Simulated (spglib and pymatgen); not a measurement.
**SrCa$_{3}$ in I4/mmm**

Space group I4/mmm (No. 139); a = b = 5.7321 Å, c = 11.3279 Å, α = β = γ = 90.00°

```csv
atom,site,symmetry,x,y,z
Sr,2a,4/mmm,0.0000,0.0000,0.0000
Ca,4d,-4m2,0.0000,0.5000,0.2500
Ca,2b,4/mmm,0.0000,0.0000,0.5000
```

The cell is strained by +2 % along [100]; perpendicular directions and fractional coordinates are kept.

### Question
Give the symmetry of the changed crystal and its independent sites.

### Answer
Orthorhombic, point group mmm (order 8, from 16), Pearson symbol oI8. Sites in one of the equivalent settings:

Space group Immm (No. 71); a = 5.732 Å, b = 5.847 Å, c = 11.328 Å, α = 90.00°, β = 90.00°, γ = 90.00°

```
atom  site  symmetry       x       y       z
----  ----  --------  ------  ------  ------
Sr      2a       mmm  0.0000  0.0000  0.0000
Ca      4j       mm2  0.0000  0.5000  0.2500
Ca      2c       mmm  0.0000  0.0000  0.5000
```

The structure is the DFT-relaxed one (GGA, GGA+U or r2SCAN) of Materials Project entry mp-1187169. By spglib and pymatgen, symprec 0.01 Å.
